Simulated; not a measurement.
**SiS$_{2}$ structure problem**

Consider the following.

```
SiS2
1.0
    3.30100     0.00000     0.00000
   -1.65050     2.85875     0.00000
    0.00000     0.00000     7.01812
Si S
1 2
Direct
  0.00000   0.00000   0.00000
  0.33333   0.66667   0.18860
  0.66667   0.33333   0.81140
```

Q: Determine the space group and list the independent atoms.

A: Trigonal, point group -3m, Pearson symbol hP3, CdI2 type structure; the primitive cell holds 3 atoms. Sites, in one of the equivalent choices of origin:

Space group P-3m1 (No. 164); a = b = 3.301 Å, c = 7.018 Å, α = β = 90.00°, γ = 120.00°

```json
[
 {"atom": "Si", "site": "1a", "symmetry": "-3m.", "x": "0.0000", "y": "0.0000", "z": "0.0000"},
 {"atom": "S", "site": "2d", "symmetry": "3m.", "x": "0.3333", "y": "0.6667", "z": "0.1886"}
]
```

The structure was relaxed: PBE, not spin-polarised, no dispersion term. The cell is a decorated prototype, which may or may not be a known phase. Analysis: spglib and pymatgen, 0.01 Å.
